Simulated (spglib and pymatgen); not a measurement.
Space group I4/mmm (No. 139); a = b = 4.240 Å, c = 9.829 Å, α = β = γ = 90.00°

```tsv
atom	site	symmetry	x	y	z
Y	2a	4/mmm	0.0000	0.0000	0.0000
Ge	4e	4mm	0.0000	0.0000	0.3690
Ru	4d	-4m2	0.0000	0.5000	0.2500
```

Question: Which lines does a powder of this crystal give with Mo Kα radiation (λ = 0.71073 Å)?

Answer: Simulated powder pattern, Mo Kα, λ = 0.71073 Å (kinematic, ideal powder, no thermal factors, no anomalous dispersion; the 30 strongest lines at most, above 1 %, up to 2θ = 45°):

```
2θ (°)  d (Å)  I/Imax (%)       hkl
------  -----  ----------  --------
8.29    4.915          25     (002)
15.76   2.593          55     (103)
15.96   2.560         100     (112)
16.63   2.457         6.0     (004)
19.30   2.120          73     (200)
21.04   1.947         9.2     (202)
21.55   1.901          38     (114)
22.99   1.784          14     (105)
25.01   1.641          31     (213)
25.58   1.605         6.8     (204)
27.42   1.499          26     (220)
28.62   1.438          25     (116)
28.70   1.434         3.5     (222)
30.18   1.365          12     (215)
31.78   1.298         7.2     (303)
31.89   1.294          26     (312)
32.24   1.280         3.4     (224)
33.62   1.229         6.6     (008)
35.14   1.177          16     (314)
36.08   1.148         3.4     (305)
37.45   1.107         8.4     (323)
39.06   1.063          16     (208)
39.17   1.060         8.2     (400)
40.06   1.038          17     (316)
41.23   1.009         4.2     (325)
42.47   0.981         5.4     (413)
42.55   0.979         5.1     (332)
43.92   0.950          11     (228)
44.02   0.948          11     (420)
44.72   0.934         3.2  (1 1 10)
```

Structure: Materials Project mp-21001, relaxed with DFT. By spglib and pymatgen, symprec 0.01 Å.
